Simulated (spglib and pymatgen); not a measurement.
Space group Pnna (No. 52); a = 8.180 Å, b = 10.708 Å, c = 10.680 Å, α = 90.00°, β = 90.00°, γ = 90.00°

```
atom  site  symmetry       x       y       z
----  ----  --------  ------  ------  ------
Rb      4d       2..  0.6801  0.2500  0.2500
In      4c       ..2  0.2500  0.0000  0.1816
Br      8e         1  0.3405  0.1843  0.0510
Br      8e         1  0.0063  0.0458  0.3199
```

Generate every atomic position in the conventional cell.

24 atoms, in fractional coordinates:

```
atom       x       y       z
----  ------  ------  ------
Rb    0.1801  0.2500  0.7500
Rb    0.3199  0.7500  0.7500
Rb    0.6801  0.2500  0.2500
Rb    0.8199  0.7500  0.2500
In    0.2500  0.0000  0.1816
In    0.2500  0.5000  0.3184
In    0.7500  0.0000  0.8184
In    0.7500  0.5000  0.6816
Br    0.1595  0.6843  0.4490
Br    0.1595  0.8157  0.0510
Br    0.3405  0.1843  0.0510
Br    0.3405  0.3157  0.4490
Br    0.6595  0.6843  0.5510
Br    0.6595  0.8157  0.9490
Br    0.8405  0.1843  0.9490
Br    0.8405  0.3157  0.5510
Br    0.0063  0.0458  0.3199
Br    0.0063  0.4542  0.1801
Br    0.4937  0.5458  0.1801
Br    0.4937  0.9542  0.3199
Br    0.5063  0.0458  0.6801
Br    0.5063  0.4542  0.8199
Br    0.9937  0.5458  0.8199
Br    0.9937  0.9542  0.6801
```

Coordinates from mp-1209271 of the Materials Project (computed, not measured). By spglib and pymatgen, symprec 0.01 Å.
